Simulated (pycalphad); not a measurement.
Computed with pycalphad from the COST 507 light-alloy database (1999), at 1 atm. The database dates from 1999; later assessments differ in places, in temperatures and in the compounds included. Amounts are mole fractions of atoms.

### Question
Compare equilibrium and Scheil-Gulliver solidification of Al-32.55Zn (at.%).

### Answer
Both start at the liquidus, 557 °C. In full equilibrium the last liquid goes at 460 °C (range 97 K), and at 457 °C the alloy holds fcc. With no diffusion in the solid (Scheil-Gulliver, steps of 2 K) the liquid lasts to an invariant point at 381 °C (range 176 K), where the last 0.14 of it freezes; the solid then holds fcc 0.90, hcp (Zn) 0.10.

```tsv
last step ahead of the change, T (°C)	liquid left there	liquid composition there (at.%)	solids forming below it
557	1.00	32.6 Zn	fcc
381	0.14	88.3 Zn	fcc + hcp (Zn)
```
Solids once formed stay as they are in this model, so peritectic reactions do not proceed; the changes are located to one step.
